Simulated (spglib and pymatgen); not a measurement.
La₁₀Os₂I₁₅ in P-1

```cif
data_I15La10Os2
_chemical_formula_sum 'La10 Os2 I15'
_space_group_name_H-M_alt 'P-1'
_space_group_IT_number 2
_space_group_name_Hall '-P 1'
_cell_length_a 10.09928
_cell_length_b 11.21275
_cell_length_c 11.95052
_cell_angle_alpha 91.469
_cell_angle_beta 114.149
_cell_angle_gamma 110.443
loop_
_atom_site_label
_atom_site_type_symbol
_atom_site_symmetry_multiplicity
_atom_site_Wyckoff_symbol
_atom_site_fract_x
_atom_site_fract_y
_atom_site_fract_z
_atom_site_occupancy
La1 La 2 i 0.22440 0.58300 0.05340 1
La2 La 2 i 0.30200 0.90800 0.27650 1
La3 La 2 i 0.08730 0.54770 0.33010 1
La4 La 2 i 0.16480 0.25060 0.82200 1
La5 La 2 i 0.02340 0.20440 0.09330 1
Os1 Os 2 i 0.03370 0.67730 0.12200 1
I1 I 2 i 0.34040 0.44290 0.29960 1
I2 I 2 i 0.78920 0.26290 0.18550 1
I3 I 2 i 0.14580 0.38520 0.58040 1
I4 I 2 i 0.60930 0.20050 0.46560 1
I5 I 2 i 0.26930 0.08920 0.05530 1
I6 I 2 i 0.43320 0.15410 0.77210 1
I7 I 2 i 0.09130 0.03910 0.33990 1
I8 I 1 e 0.50000 0.50000 0.00000 1
```

Task: How many optical modes are there at Γ, of which symmetry, and which show in IR and Raman spectra?

Result: Point group -1, 27 atoms in the primitive cell, 81 modes. Γ = 39Ag + 42Au. Acoustic: 3Au. IR active: 39Au. Raman active: 39Ag. Silent: none. (Labels as in phonopy's character tables, standard setting.)

Coordinates from mp-541553 of the Materials Project (computed, not measured). Analysis: spglib and pymatgen, 0.01 Å.
